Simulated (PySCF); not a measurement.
Gas-phase reaction: H2CSiH2 + C3H4 (allene) → H3SiCCH + 2 CH2

Computed with PySCF and rigid-rotor harmonic-oscillator thermochemistry at 1 bar. † marks an energy on the PBE0/def2-TZVP geometry and frequencies; other levels use their own. MP2 freezes the core. Open shells (unrestricted): CH2 (multiplicity 3); the rest are closed-shell singlets. B3LYP is the form with VWN-RPA correlation. H2CSiH2: computed as isolated molecules; such fragments, hydroxides, amides, oligomers or adducts are transient or little studied in the gas. MP2 isn't extrapolated to the basis-set limit; its ΔH°(298 K) is 592.1 kJ in def2-SVP and 617.8 kJ in def2-TZVPP. The harmonic model lacks anharmonicity and excited electronic states, which grow with temperature; levels with a mode under 35 cm⁻¹ are left out.

ΔH° and ΔS° at 298 K: B3LYP/def2-TZVP† 636 kJ, 171 J/K; MP2/def2-SVP† 592 kJ, 171 J/K; MP2/def2-TZVPP† 618 kJ, 171 J/K; PBE0/def2-QZVP† 635 kJ, 171 J/K; PBE0/def2-TZVP 635 kJ, 171 J/K; r2SCAN/def2-TZVP† 605 kJ, 171 J/K.

**Question.** With the heat capacities included, give log10 K (1 bar) at 500, 1000, 1200, 1600, 1800 K from B3LYP/def2-TZVP†, MP2/def2-SVP†, MP2/def2-TZVPP†, PBE0/def2-QZVP†, PBE0/def2-TZVP, r2SCAN/def2-TZVP†.

**Answer.** 
| T (K) | B3LYP/def2-TZVP† | MP2/def2-SVP† | MP2/def2-TZVPP† | PBE0/def2-QZVP† | PBE0/def2-TZVP | r2SCAN/def2-TZVP† |
|---|---|---|---|---|---|---|
| 500 | -57.3 | -52.8 | -55.5 | -57.2 | -57.2 | -54.1 |
| 1000 | -23.9 | -21.6 | -22.9 | -23.8 | -23.8 | -22.3 |
| 1200 | -18.3 | -16.4 | -17.5 | -18.3 | -18.3 | -17.0 |
| 1600 | -11.4 | -9.9 | -10.8 | -11.3 | -11.3 | -10.4 |
| 1800 | -9.1 | -7.8 | -8.5 | -9.0 | -9.0 | -8.2 |
